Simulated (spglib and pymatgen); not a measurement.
Li$_{2}$HfO$_{3}$: one structure

Li$_{2}$HfO$_{3}$: monoclinic, a = 5.3990 Å, b = 9.3181 Å, c = 5.2799 Å, α = 90.00°, β = 110.16°, γ = 90.00°.

Problem. Give the spacings of the planes (2 3 -1) and (-1 -2 3) and the angle between them.

Solution. d(2 3 -1) = 2.019 Å, d(-1 -2 3) = 1.646 Å, angle between normals 125.1°; both lie in the zone [7 -5 -1].

Problem. Give the spacings of the planes (032) and (213) and the angle between them.

Solution. d(032) = 1.937 Å, d(213) = 1.197 Å, angle between normals 39.3°; both lie in the zone [7 4 -6].

Problem. Compute d for (3 1 -2) and (1 -2 2) and their interplanar angle.

Solution. d(3 1 -2) = 1.667 Å, d(1 -2 2) = 1.818 Å, angle between normals 92.5°; both lie in the zone [-2 -8 -7].

Structure: Materials Project mp-756597, relaxed with DFT. By spglib and pymatgen, symprec 0.01 Å.
